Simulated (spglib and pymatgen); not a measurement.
Space group Fm-3m (No. 225); a = b = c = 11.869 Å, α = β = γ = 90.00°

```tsv
atom	site	symmetry	x	y	z
Cs	8c	-43m	0.2500	0.2500	0.2500
Cs	4b	m-3m	0.5000	0.5000	0.5000
Dy	4a	m-3m	0.0000	0.0000	0.0000
Cl	24e	4m.m	0.0000	0.0000	0.2224
```

Question: Expand the sites to the full conventional cell.

Answer: 40 atoms, in fractional coordinates:

```json
[
 {"atom": "Cs", "x": "0.2500", "y": "0.2500", "z": "0.2500"},
 {"atom": "Cs", "x": "0.2500", "y": "0.2500", "z": "0.7500"},
 {"atom": "Cs", "x": "0.2500", "y": "0.7500", "z": "0.2500"},
 {"atom": "Cs", "x": "0.2500", "y": "0.7500", "z": "0.7500"},
 {"atom": "Cs", "x": "0.7500", "y": "0.2500", "z": "0.2500"},
 {"atom": "Cs", "x": "0.7500", "y": "0.2500", "z": "0.7500"},
 {"atom": "Cs", "x": "0.7500", "y": "0.7500", "z": "0.2500"},
 {"atom": "Cs", "x": "0.7500", "y": "0.7500", "z": "0.7500"},
 {"atom": "Cs", "x": "0.0000", "y": "0.0000", "z": "0.5000"},
 {"atom": "Cs", "x": "0.0000", "y": "0.5000", "z": "0.0000"},
 {"atom": "Cs", "x": "0.5000", "y": "0.0000", "z": "0.0000"},
 {"atom": "Cs", "x": "0.5000", "y": "0.5000", "z": "0.5000"},
 {"atom": "Dy", "x": "0.0000", "y": "0.0000", "z": "0.0000"},
 {"atom": "Dy", "x": "0.0000", "y": "0.5000", "z": "0.5000"},
 {"atom": "Dy", "x": "0.5000", "y": "0.0000", "z": "0.5000"},
 {"atom": "Dy", "x": "0.5000", "y": "0.5000", "z": "0.0000"},
 {"atom": "Cl", "x": "0.0000", "y": "0.0000", "z": "0.2224"},
 {"atom": "Cl", "x": "0.0000", "y": "0.0000", "z": "0.7776"},
 {"atom": "Cl", "x": "0.0000", "y": "0.2224", "z": "0.0000"},
 {"atom": "Cl", "x": "0.0000", "y": "0.2776", "z": "0.5000"},
 {"atom": "Cl", "x": "0.0000", "y": "0.5000", "z": "0.2776"},
 {"atom": "Cl", "x": "0.0000", "y": "0.5000", "z": "0.7224"},
 {"atom": "Cl", "x": "0.0000", "y": "0.7224", "z": "0.5000"},
 {"atom": "Cl", "x": "0.0000", "y": "0.7776", "z": "0.0000"},
 {"atom": "Cl", "x": "0.2224", "y": "0.0000", "z": "0.0000"},
 {"atom": "Cl", "x": "0.2224", "y": "0.5000", "z": "0.5000"},
 {"atom": "Cl", "x": "0.2776", "y": "0.0000", "z": "0.5000"},
 {"atom": "Cl", "x": "0.2776", "y": "0.5000", "z": "0.0000"},
 {"atom": "Cl", "x": "0.5000", "y": "0.0000", "z": "0.2776"},
 {"atom": "Cl", "x": "0.5000", "y": "0.0000", "z": "0.7224"},
 {"atom": "Cl", "x": "0.5000", "y": "0.2224", "z": "0.5000"},
 {"atom": "Cl", "x": "0.5000", "y": "0.2776", "z": "0.0000"},
 {"atom": "Cl", "x": "0.5000", "y": "0.5000", "z": "0.2224"},
 {"atom": "Cl", "x": "0.5000", "y": "0.5000", "z": "0.7776"},
 {"atom": "Cl", "x": "0.5000", "y": "0.7224", "z": "0.0000"},
 {"atom": "Cl", "x": "0.5000", "y": "0.7776", "z": "0.5000"},
 {"atom": "Cl", "x": "0.7224", "y": "0.0000", "z": "0.5000"},
 {"atom": "Cl", "x": "0.7224", "y": "0.5000", "z": "0.0000"},
 {"atom": "Cl", "x": "0.7776", "y": "0.0000", "z": "0.0000"},
 {"atom": "Cl", "x": "0.7776", "y": "0.5000", "z": "0.5000"}
]
```

Structure: Materials Project mp-1206092, relaxed with DFT. Analysis: spglib and pymatgen, 0.01 Å.
